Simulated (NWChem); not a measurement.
```tsv
	SMILES	formula	geometry optimised at
A	O=CO[SiH](O)O	CH4O4Si	PBE-D3(BJ)/def2-SVP
B	C(=CF)=C(C)Cl	C4H4ClF	PBE-D3(BJ)/def2-SVP
C	C=C(F)B(O)O	C2H4BFO2	PBE0/def2-SVP
D	O=[C](O)[GeH2][Cl]	CH3ClGeO2	PBE0/def2-SVP
```

Rank by dipole moment, lowest first, as NWChem gives it at MN15-L/6-31G*. Flexible species stand in one conformer each, which need not be the lowest.

C (0.59 D), D (1.17 D), A (1.72 D), B (2.06 D)
